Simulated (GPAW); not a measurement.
# Collinear magnetic orders of FePt (Tetraferroplatinum) with GPAW

Does FePt (Tetraferroplatinum) prefer parallel or opposed moments, or none?

Program: GPAW 26.7.0. Level of theory: PBE; plane waves with GPAW's PAW setups, scalar-relativistic. Results are calculated unless marked as measured.

### 1. Starting point

It takes space group P4/mmm (No. 123, tetragonal). Conventional cell: a = 2.724 Å, b = 2.724 Å, c = 3.720 Å, α = 90.00°, β = 90.00°, γ = 90.00°. Nearest to Fe lie 8 Pt at 2.68 Å and 4 Fe at 2.72 Å. Nearest to Pt lie 8 Fe at 2.68 Å and 4 Pt at 2.72 Å. Farther neighbours are not listed.

Structure file:

```
Fe Pt
1.0
     2.72350    0.00000    0.00000
     0.00000    2.72350    0.00000
     0.00000    0.00000    3.72000
Fe Pt
1 1
Direct
  0.00000 0.00000 0.00000
  0.50000 0.50000 0.50000
```

### 2. Run 1 (ferro +)

Parallel moments need no larger cell; this start tests for a ferromagnetic state only.

File order1.py:

```python
import json
import numpy as np
from ase import Atoms
from ase.parallel import paropen, parprint
from gpaw import GPAW

atoms = Atoms(['Fe', 'Pt'],
    cell=[[2.7235, 0.0, 0.0],
         [0.0, 2.7235, 0.0],
         [0.0, 0.0, 3.72]],
    scaled_positions=[[0.0, 0.0, 0.0],
         [0.5, 0.5, 0.5]],
    pbc=True,
    magmoms=[2.8, 0.0])
atoms.calc = GPAW(mode={'name': 'pw', 'ecut': 550},
    xc='PBE',
    kpts={'size': (12, 12, 12), 'gamma': True},
    occupations={'name': 'fermi-dirac', 'width': 0.05},
    convergence={'density': 1e-05, 'energy': 1e-05},
    maxiter=200,
    symmetry={'tolerance': 1e-4},
    txt='order1.txt')
e = atoms.get_potential_energy(force_consistent=True)
res = {'free_energy': e, 'energy_sigma0': atoms.get_potential_energy(), 'fermi_energy': atoms.calc.get_fermi_level()}
res['moments'] = atoms.get_magnetic_moments().tolist()
res['total'] = atoms.get_magnetic_moment()
parprint('site moments (muB):', np.round(res['moments'], 3))
parprint(f"total moment: {res['total']:.3f} muB")
parprint(f'free energy: {e:.6f} eV')
atoms.calc.write('order1.gpw')
with paropen('results.json', 'w') as f:
    json.dump(res, f)
```

On the command line:

```bash
$ OMP_NUM_THREADS=1 mpirun -n 4 gpaw python order1.py > order1.log
```

Numbers of over 12 decimals in the logs are rounded to 6 here.

Output:

```text
site moments (muB): [2.91  0.384]
total moment: 3.307 muB
free energy: -15.909388 eV

--- order1.txt ---
Input parameters:
  mode=PW(ecut=550),
  convergence={'density': 1e-05, 'energy': 1e-05},
  kpts=MonkhorstPack(size=(12, 12, 12), gamma=True),
  maxiter=200,
  occupations=Occupations(name='fermi-dirac', width=0.05),
  symmetry=Symmetry(tolerance=0.0001),
  xc=XC(name='PBE')

Diagonalizing LCAO Hamiltonian
Converting LCAO to pw mode
   .------.
  /|      |
 * |      |
 | |      |
 | | Pt   |
 | .------.
 |/      /
 Fe-----*

Atoms  # Å, Bohr magnetons
|   | symbol |        x |        y |        z |    initial magnetic moments |
|---|--------|----------|----------|----------|-----------------------------|
| 0 |     Fe | 0.000000 | 0.000000 | 0.000000 | ( 0.0000,  0.0000,  2.8000) |
| 1 |     Pt | 1.361750 | 1.361750 | 1.860000 | ( 0.0000,  0.0000,  0.0000) |

Unit cell  # Å
| periodic |        x |        y |        z |  lengths |    angles |
|----------|----------|----------|----------|----------|-----------|
|      yes | 2.723500 | 0.000000 | 0.000000 | 2.723500 | 90.000000 |
|      yes | 0.000000 | 2.723500 | 0.000000 | 2.723500 | 90.000000 |
|      yes | 0.000000 | 0.000000 | 3.720000 | 3.720000 | 90.000000 |

Number of symmetries: 16

BZ-sampling:
  Number of BZ points: 1728
  Number of IBZ points: 196

  Monkhorst-Pack size: [12, 12, 12]
  Monkhorst-Pack shift: [0.041667, 0.041667, 0.041667]

K-points  # in reciprocal-cell coordinates
|     |                                coordinates |     weight |
|-----|--------------------------------------------|------------|
|   0 | ( -0.00000000,  -0.00000000,  -0.00000000) | 0.00057870 |
|   1 | ( -0.00000000,  -0.00000000,   0.08333333) | 0.00115741 |
|   2 | ( -0.00000000,  -0.00000000,   0.16666667) | 0.00115741 |
|   3 | ( -0.00000000,  -0.00000000,   0.25000000) | 0.00115741 |
|   4 | ( -0.00000000,  -0.00000000,   0.33333333) | 0.00115741 |
|   5 | ( -0.00000000,  -0.00000000,   0.41666667) | 0.00115741 |
|   6 | ( -0.00000000,  -0.00000000,   0.50000000) | 0.00057870 |
|   7 | (  0.08333333,  -0.00000000,  -0.00000000) | 0.00231481 |
|   8 | (  0.08333333,  -0.00000000,   0.08333333) | 0.00462963 |
|   9 | (  0.08333333,  -0.00000000,   0.16666667) | 0.00462963 |
| ... |                                            |            |
| 195 | (  0.50000000,   0.50000000,   0.50000000) | 0.00057870 |

Plane wave coefficients: 828
Cutoff: 550.0 eV

Spin-components: 2 (collinear spins)
Bands:           21
Projectors:      12
Spin-degeneracy: 1
Datatype:        complex128

Parallelization:
  kpt:    4
  domain: 1
  band:   1

Density:
  Valence electrons: 24.0
  Components: 2
  Grid points: [15 15 21]
  Charge: 0.0  # |e|

Potential:
  Grid points: [15 15 21]

species:
  Fe:
    name:    Iron
    Z:       26.0
    valence: 8
    core:    18
    charge:  0.0  # [|e|]
    compensation charges:
      type: gauss
      rc: 0.33  # [Å]
      lmax: 2
    cutoffs:
      filter: 2.06  # [Å]
      core: 2.67  # [Å]
    projectors
    | kind |    occ | energy [eV] | rcut [Å] |
    |------|--------|-------------|----------|
    |   4s |  2.000 |      -5.291 |    1.164 |
    |   4p |  0.000 |      -1.326 |    1.058 |
    |   3d |  6.000 |      -7.505 |    1.058 |
    |    s |        |      21.920 |    1.164 |
    |    p |        |      25.885 |    1.058 |
    |    d |        |      19.706 |    1.058 |

    Using partial waves for Fe as LCAO basis

  Pt:
    name:    Platinum
    Z:       78.0
    valence: 16
    core:    62
    charge:  0.0  # [|e|]
    compensation charges:
      type: gauss
      rc: 0.41  # [Å]
      lmax: 2
    cutoffs:
      filter: 2.26  # [Å]
      core: 2.26  # [Å]
    projectors
    | kind |    occ | energy [eV] | rcut [Å] |
    |------|--------|-------------|----------|
    |   6s |  1.000 |      -5.628 |    1.307 |
    |   5p |  6.000 |     -56.051 |    1.371 |
    |   6p |  0.000 |      -0.845 |    1.371 |
    |   5d |  9.000 |      -6.153 |    1.307 |
    |    s |        |      21.583 |    1.307 |
    |    d |        |      21.058 |    1.307 |

    Using partial waves for Pt as LCAO basis

Reference energy: -534994.817367  # eV

eigensolver:
  PPCG
  Converge bands: occupied
  niter=2

density mixing:
  MSR1-Mixer
  Pratt-step length: 0.05
  Maximum mixing coefficient: 0.75
  Old densities: 10
  SVD Regularization: 0.005
  Good broyden scale: 1.0
  Trust region scale: 1.0
  Backstep threshold: 4.0
  History deletion threshold: 6.0
  Fourier metric: weight=20.0, sigma=0.015

occupation numbers:
  Fermi-Dirac:
    width: 0.0500  # eV

poisson solver:
  ecut: 4400.0  # eV

xc functional:
  name: PBE with 2 nearest neighbor stencil

convergence criteria:
- Maximum integral of absolute [dens]ity change: 1e-05 electrons / valence electron
- Maximum [total energy] change in last 3 cyles: 1e-05 eV / valence electron
- Maximum integral of absolute [eigenst]ate change: 4e-08 eV^2 / valence electron
maximum number of iterations: 200

SCF iterations
|iter     |      energy | eigst |  dens |  magmom |
|---------|-------------|-------|-------|---------|
|iter:   1|       0s |  -18.409495 | +0.26 |       |  +2.8028|
|iter:   2|       4s |  -16.353441 | -1.65 | -0.64 |  +2.7415|
|iter:   3|       8s |  -16.075375 | -2.68 | -1.07 |  +2.7506|
|iter:   4|      12s |  -15.864315 | -2.34 | -1.15 |  +2.8058|
|iter:   5|      16s |  -15.851301 | -2.74 | -1.30 |  +2.8910|
|iter:   6|      21s |  -15.869234 | -3.13 | -1.46 |  +3.0083|
|iter:   7|      25s |  -15.896373 | -2.90 | -1.64 |  +3.1774|
|iter:   8|      29s |  -15.903486 | -3.52 | -2.00 |  +3.2767|
|iter:   9|      33s |  -15.903755 | -4.93 | -2.35 |  +3.2860|
|iter:  10|      37s |  -15.903423 | -4.96 | -2.48 |  +3.3015|
|iter:  11|      41s |  -15.903373 | -5.80 | -3.00 |  +3.3057|
|iter:  12|      46s |  -15.903375c| -6.63 | -3.61 |  +3.3071|
|iter:  13|      50s |  -15.903376c| -7.66c| -4.26 |  +3.3072|
|iter:  14|      52s |  -15.903376c| -8.08c| -4.83 |  +3.3073|
|iter:  15|      54s |  -15.903376c| -8.67c| -5.42c|  +3.3073|

Converged in 15 steps
Energy contributions relative to reference atoms: (reference = -534994.817367)

Energy contributions:
  Kinetic:           5.142628
  Coulomb:          -5.553173
  Zero:             -0.452836
  External:          0.000000
  Xc:              -15.033983
  Entropy:          -0.012023
  Spinorbit:         0.000000
  ----------------------------
  Free energy:     -15.909388
  Extrapolated:    -15.903376

dipole moment: (-6.632407, -6.632407, -9.059135)  # |e|*Ang

Total magnetic moment: (0.000000, 0.000000, 3.307280)

Local magnetic moments
|        x |        y |        z |
|----------|----------|----------|
| 0.000000 | 0.000000 | 2.909846 |  # Fe   0
| 0.000000 | 0.000000 | 0.383997 |  # Pt   1

Fermi level: 10.966
Eigenvalues  # (at kpt = [-0.000, -0.000, -0.000])
| band index |      eig [eV] | occ [0-1] |      eig [eV] | occ [0-1] |
|------------|---------------|-----------|---------------|-----------|
|          0 |       -42.013 |     1.000 |       -41.698 |     1.000 |
|        ... |               |           |               |           |
|          4 |         4.616 |     1.000 |         5.196 |     1.000 |
|          5 |         4.816 |     1.000 |         5.216 |     1.000 |
|          6 |         7.517 |     1.000 |         8.598 |     1.000 |
|          7 |         7.517 |     1.000 |         8.598 |     1.000 |
|          8 |         8.052 |     1.000 |        10.178 |     1.000 |
|          9 |         8.847 |     1.000 |        10.188 |     1.000 |
|         10 |         9.046 |     1.000 |        11.581 |     0.000 |
|         11 |        10.424 |     1.000 |        12.700 |     0.000 |
|         12 |        10.575 |     1.000 |        12.700 |     0.000 |
|         13 |        10.575 |     1.000 |        12.720 |     0.000 |
|         14 |        13.219 |     0.000 |        13.396 |     0.000 |
|         15 |        20.739 |     0.000 |        21.605 |     0.000 |
|         16 |        22.658 |     0.000 |        22.963 |     0.000 |
|         17 |        22.658 |     0.000 |        22.963 |     0.000 |
|         18 |        29.680 |     0.000 |        30.383 |     0.000 |
|         19 |        30.447 |     0.000 |        31.032 |     0.000 |
|         20 |        32.864 |     0.000 |        32.958 |     0.000 |

No gap
No difference between direct/indirect transitions
```

Elapsed: 64 s, on 4 MPI ranks of Arm Neoverse N1, shared host; peak memory 0.75 GiB.

Numbers from this step:

| Item | Value |
| --- | --- |
| magnetization | 3.307 μB |
| final state | ferromagnetic |
| largest moment | 2.910 μB |

After 15 cycles the largest moment stands at 2.91 μB.

### 3. Order 2, typed as antiferro q=(0,1/2,0) +-

An opposed order shows whether the pairs that it reverses prefer unlike signs.

This order needs a doubled cell of 4 atoms. Its mesh is chosen so that both cells sample the same points.

order2.py is the script of step 2 with these lines changed:

```diff
@@ -6,13 +6,15 @@
 
-atoms = Atoms(['Fe', 'Pt'],
+atoms = Atoms(['Fe', 'Fe', 'Pt', 'Pt'],
     cell=[[2.7235, 0.0, 0.0],
-         [0.0, 2.7235, 0.0],
+         [0.0, 5.447, 0.0],
          [0.0, 0.0, 3.72]],
     scaled_positions=[[0.0, 0.0, 0.0],
-         [0.5, 0.5, 0.5]],
+         [0.0, 0.5, 0.0],
+         [0.5, 0.25, 0.5],
+         [0.5, 0.75, 0.5]],
     pbc=True,
-    magmoms=[2.8, 0.0])
+    magmoms=[2.8, -2.8, 0.0, 0.0])
 atoms.calc = GPAW(mode={'name': 'pw', 'ecut': 550},
     xc='PBE',
-    kpts={'size': (12, 12, 12), 'gamma': True},
+    kpts={'size': (12, 6, 12), 'gamma': True},
     occupations={'name': 'fermi-dirac', 'width': 0.05},
@@ -21,3 +23,3 @@
     symmetry={'tolerance': 1e-4},
-    txt='order1.txt')
+    txt='order2.txt')
 e = atoms.get_potential_energy(force_consistent=True)
@@ -29,3 +31,3 @@
 parprint(f'free energy: {e:.6f} eV')
-atoms.calc.write('order1.gpw')
+atoms.calc.write('order2.gpw')
 with paropen('results.json', 'w') as f:
```

On the command line:

```bash
$ OMP_NUM_THREADS=1 mpirun -n 4 gpaw python order2.py > order2.log
```

Output:

```text
site moments (muB): [ 2.856 -2.856 -0.    -0.   ]
total moment: 0.000 muB
free energy: -31.777679 eV

--- order2.txt ---
Input parameters:
  mode=PW(ecut=550),
  convergence={'density': 1e-05, 'energy': 1e-05},
  kpts=MonkhorstPack(size=(12, 6, 12), gamma=True),
  maxiter=200,
  occupations=Occupations(name='fermi-dirac', width=0.05),
  symmetry=Symmetry(tolerance=0.0001),
  xc=XC(name='PBE')

Diagonalizing LCAO Hamiltonian
Converting LCAO to pw mode
    .------.
   /|      |
  / |      |
 *  |  Pt  |
 |  |      |
 |  .Pt----.
 | Fe     /
 |/      /
 Fe-----*

Atoms  # Å, Bohr magnetons
|   | symbol |        x |        y |        z |    initial magnetic moments |
|---|--------|----------|----------|----------|-----------------------------|
| 0 |     Fe | 0.000000 | 0.000000 | 0.000000 | ( 0.0000,  0.0000,  2.8000) |
| 1 |     Fe | 0.000000 | 2.723500 | 0.000000 | ( 0.0000,  0.0000, -2.8000) |
| 2 |     Pt | 1.361750 | 1.361750 | 1.860000 | ( 0.0000,  0.0000,  0.0000) |
| 3 |     Pt | 1.361750 | 4.085250 | 1.860000 | ( 0.0000,  0.0000,  0.0000) |

Unit cell  # Å
| periodic |        x |        y |        z |  lengths |    angles |
|----------|----------|----------|----------|----------|-----------|
|      yes | 2.723500 | 0.000000 | 0.000000 | 2.723500 | 90.000000 |
|      yes | 0.000000 | 5.447000 | 0.000000 | 5.447000 | 90.000000 |
|      yes | 0.000000 | 0.000000 | 3.720000 | 3.720000 | 90.000000 |

Number of symmetries: 8

BZ-sampling:
  Number of BZ points: 864
  Number of IBZ points: 196

  Monkhorst-Pack size: [12, 6, 12]
  Monkhorst-Pack shift: [0.041667, 0.083333, 0.041667]

Plane wave coefficients: 1638
Cutoff: 550.0 eV

Spin-components: 2 (collinear spins)
Bands:           33
Projectors:      24
Spin-degeneracy: 1
Datatype:        complex128

Parallelization:
  kpt:    4
  domain: 1
  band:   1

Density:
  Valence electrons: 48.0
  Components: 2
  Grid points: [15 30 21]
  Charge: 0.0  # |e|

Potential:
  Grid points: [15 30 21]

[... setups left out ...]
Reference energy: -1069989.634735  # eV

eigensolver:
  PPCG
  Converge bands: occupied
  niter=2

density mixing:
  MSR1-Mixer
  Pratt-step length: 0.05
  Maximum mixing coefficient: 0.75
  Old densities: 10
  SVD Regularization: 0.005
  Good broyden scale: 1.0
  Trust region scale: 1.0
  Backstep threshold: 4.0
  History deletion threshold: 6.0
  Fourier metric: weight=20.0, sigma=0.015

occupation numbers:
  Fermi-Dirac:
    width: 0.0500  # eV

poisson solver:
  ecut: 4400.0  # eV

xc functional:
  name: PBE with 2 nearest neighbor stencil

convergence criteria:
- Maximum integral of absolute [dens]ity change: 1e-05 electrons / valence electron
- Maximum [total energy] change in last 3 cyles: 1e-05 eV / valence electron
- Maximum integral of absolute [eigenst]ate change: 4e-08 eV^2 / valence electron
maximum number of iterations: 200

SCF iterations
|iter     |      energy | eigst |  dens |  magmom |
|---------|-------------|-------|-------|---------|
|iter:   1|       0s |  -36.864134 | +0.30 |       |  +0.0000|
|iter:   2|      14s |  -32.928595 | -1.10 | -0.66 |  +0.0000|
|iter:   3|      28s |  -32.252479 | -2.00 | -1.09 |  -0.0000|
|iter:   4|      43s |  -31.765265 | -1.75 | -1.22 |  +0.0000|
|iter:   5|      57s |  -31.696574 | -2.32 | -1.40 |  -0.0000|
|iter:   6|      72s |  -31.715987 | -2.74 | -1.60 |  +0.0000|
|iter:   7|      87s |  -31.746710 | -2.79 | -1.79 |  -0.0000|
|iter:   8|     101s |  -31.761476 | -3.18 | -2.13 |  +0.0000|
|iter:   9|     115s |  -31.762551 | -4.11 | -2.32 |  -0.0000|
|iter:  10|     130s |  -31.761863 | -4.41 | -2.54 |  +0.0000|
|iter:  11|     144s |  -31.761832 | -5.33 | -3.15 |  -0.0000|
|iter:  12|     158s |  -31.761853c| -6.42 | -3.87 |  +0.0000|
|iter:  13|     173s |  -31.761863c| -7.23 | -4.38 |  -0.0000|
|iter:  14|     187s |  -31.761869c| -7.92c| -4.81 |  +0.0000|
|iter:  15|     194s |  -31.761867c| -7.56c| -4.49 |  -0.0000|
|iter:  16|     200s |  -31.761869c| -7.90c| -5.14c|  +0.0000|

Converged in 16 steps
Energy contributions relative to reference atoms: (reference = -1069989.634735)

Energy contributions:
  Kinetic:           5.155965
  Coulomb:          -6.850865
  Zero:             -0.879422
  External:          0.000000
  Xc:              -29.171737
  Entropy:          -0.031620
  Spinorbit:         0.000000
  ----------------------------
  Free energy:     -31.777679
  Extrapolated:    -31.761869

dipole moment: (-13.282302, -13.282329, -18.142157)  # |e|*Ang

Total magnetic moment: (0.000000, 0.000000, 0.000001)

Local magnetic moments
|        x |        y |         z |
|----------|----------|-----------|
| 0.000000 | 0.000000 |  2.856471 |  # Fe   0
| 0.000000 | 0.000000 | -2.856469 |  # Fe   1
| 0.000000 | 0.000000 | -0.000000 |  # Pt   2
| 0.000000 | 0.000000 | -0.000000 |  # Pt   3

Fermi level: 11.174
Eigenvalues  # (at kpt = [-0.000, 0.000, -0.000])
| band index |      eig [eV] | occ [0-1] |      eig [eV] | occ [0-1] |
|------------|---------------|-----------|---------------|-----------|
|          0 |       -42.112 |     1.000 |       -42.112 |     1.000 |
|        ... |               |           |               |           |
|         16 |         8.375 |     1.000 |         8.375 |     1.000 |
|         17 |         8.581 |     1.000 |         8.581 |     1.000 |
|         18 |         8.822 |     1.000 |         8.822 |     1.000 |
|         19 |         9.001 |     1.000 |         9.001 |     1.000 |
|         20 |         9.415 |     1.000 |         9.415 |     1.000 |
|         21 |         9.805 |     1.000 |         9.805 |     1.000 |
|         22 |        10.174 |     1.000 |        10.174 |     1.000 |
|         23 |        10.717 |     1.000 |        10.717 |     1.000 |
|         24 |        11.751 |     0.000 |        11.751 |     0.000 |
|         25 |        12.104 |     0.000 |        12.104 |     0.000 |
|         26 |        12.353 |     0.000 |        12.353 |     0.000 |
|         27 |        12.697 |     0.000 |        12.697 |     0.000 |
|         28 |        13.097 |     0.000 |        13.097 |     0.000 |
|         29 |        13.310 |     0.000 |        13.310 |     0.000 |
|         30 |        20.984 |     0.000 |        20.984 |     0.000 |
|         31 |        21.949 |     0.000 |        21.949 |     0.000 |
|         32 |        24.453 |     0.000 |        24.453 |     0.000 |

No gap
No difference between direct/indirect transitions
```

It took 3.9 min on 4 MPI ranks; peak memory 1.1 GiB.

Spin moment in the augmentation sphere by atom:

```csv
atom,spin moment in the augmentation sphere (μB)
Fe1,2.86
Fe2,-2.86
Pt3,0.00
Pt4,0.00
```

This step gave:

```yaml
magnetization: 0 μB
final_state: antiferromagnetic
```

It lies 20.5 meV a seeded atom over the first start, and its largest moment is 2.86 μB against 2.91 μB.

### 4. Run 3 (antiferro q=(0,0,1/2) +-)

Reversing part of the moments tests the sign of the couplings between them.

The cell is doubled to 4 atoms to hold this order. Its mesh is chosen so that both cells sample the same points.

order3.py is the script of step 3 with these lines changed:

```diff
@@ -8,8 +8,8 @@
     cell=[[2.7235, 0.0, 0.0],
-         [0.0, 5.447, 0.0],
-         [0.0, 0.0, 3.72]],
+         [0.0, 2.7235, 0.0],
+         [0.0, 0.0, 7.44]],
     scaled_positions=[[0.0, 0.0, 0.0],
-         [0.0, 0.5, 0.0],
-         [0.5, 0.25, 0.5],
-         [0.5, 0.75, 0.5]],
+         [0.0, 0.0, 0.5],
+         [0.5, 0.5, 0.25],
+         [0.5, 0.5, 0.75]],
     pbc=True,
@@ -18,3 +18,3 @@
     xc='PBE',
-    kpts={'size': (12, 6, 12), 'gamma': True},
+    kpts={'size': (12, 12, 6), 'gamma': True},
     occupations={'name': 'fermi-dirac', 'width': 0.05},
@@ -23,3 +23,3 @@
     symmetry={'tolerance': 1e-4},
-    txt='order2.txt')
+    txt='order3.txt')
 e = atoms.get_potential_energy(force_consistent=True)
@@ -31,3 +31,3 @@
 parprint(f'free energy: {e:.6f} eV')
-atoms.calc.write('order2.gpw')
+atoms.calc.write('order3.gpw')
 with paropen('results.json', 'w') as f:
```

On the command line:

```bash
$ OMP_NUM_THREADS=1 mpirun -n 4 gpaw python order3.py > order3.log
```

Output:

```text
site moments (muB): [ 2.897 -2.897 -0.    -0.   ]
total moment: -0.000 muB
free energy: -31.811344 eV

--- order3.txt ---
Input parameters:
  mode=PW(ecut=550),
  convergence={'density': 1e-05, 'energy': 1e-05},
  kpts=MonkhorstPack(size=(12, 12, 6), gamma=True),
  maxiter=200,
  occupations=Occupations(name='fermi-dirac', width=0.05),
  symmetry=Symmetry(tolerance=0.0001),
  xc=XC(name='PBE')

[...]
|         19 |         8.997 |     1.000 |         8.997 |     1.000 |
|         20 |         9.648 |     1.000 |         9.648 |     1.000 |
[...]
|         29 |        13.301 |     0.000 |        13.301 |     0.000 |
|         30 |        21.144 |     0.000 |        21.144 |     0.000 |
|         31 |        22.803 |     0.000 |        22.803 |     0.000 |
|         32 |        22.803 |     0.000 |        22.803 |     0.000 |

No gap
No difference between direct/indirect transitions

[key lines of the parts left out:]
Free energy:     -31.811344
Converged in 16 steps
dipole moment: (-13.275083, -13.275083, -18.132332)  # |e|*Ang
Fermi level: 11.046
```

Wall time 2.1 min (4 MPI ranks); peak memory 0.92 GiB; 8.3 min of CPU time.

Spin moment in the augmentation sphere by atom:

```csv
atom,spin moment in the augmentation sphere (μB)
Fe1,2.90
Fe2,-2.90
Pt3,0.00
Pt4,0.00
```

Read from the output:

| Property | Result |
| --- | --- |
| magnetization | 0 μB |
| final state | antiferromagnetic |

It lies 3.72 meV a seeded atom over the first start, and its largest moment is 2.90 μB against 2.91 μB.

[end of part 1 of 2]

[Logs and program files are shortened in this print: banners, set-up blocks, solver, clock and traceback lines can be left out without a mark of their own.]

[Logs are printed without paths, hosts, clocks, repeated set-up lines and the standing remarks that a program may print on its own settings, such as how far it seeks lower states.]

[Hosts, paths, dates, database ids (printed as entryN), source tags and the programs' standing remarks are cut or masked in the printed files.]

[Where a cell is said to come from a database of computed structures, the database is the Materials Project.]
